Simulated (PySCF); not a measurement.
Gas-phase reaction: N₂ + 2 SiH₄ → 2 HSiNH₂ + 2 H

Method: PySCF energies (xtb for GFN2) plus ideal-gas RRHO corrections (1 bar). † marks an energy on the PBE0/def2-TZVP geometry and frequencies; other levels use their own. MP2 freezes the core. Open shells (unrestricted): H (multiplicity 2); the rest are closed-shell singlets. GFN2 has no spin-polarisation term. B3LYP is the form with VWN-RPA correlation. HSiNH₂: computed as isolated molecules; such fragments, hydroxides, amides, oligomers or adducts are transient or little studied in the gas. MP2 isn't extrapolated to the basis-set limit.

```tsv
level	ΔH°(298 K), kJ
B3LYP/def2-TZVP†	599
BLYP/def2-TZVP†	590
GFN2-xTB	…
HF/def2-TZVP†	…
MP2/def2-SVP†	619
MP2/def2-TZVPP†	593
r2SCAN/def2-TZVP†	…
```

Question: Fill in the missing entries.

Answer: 
- GFN2-xTB, ΔH°(298 K), kJ: 637
- HF/def2-TZVP†, ΔH°(298 K), kJ: 574
- r2SCAN/def2-TZVP†, ΔH°(298 K), kJ: 591
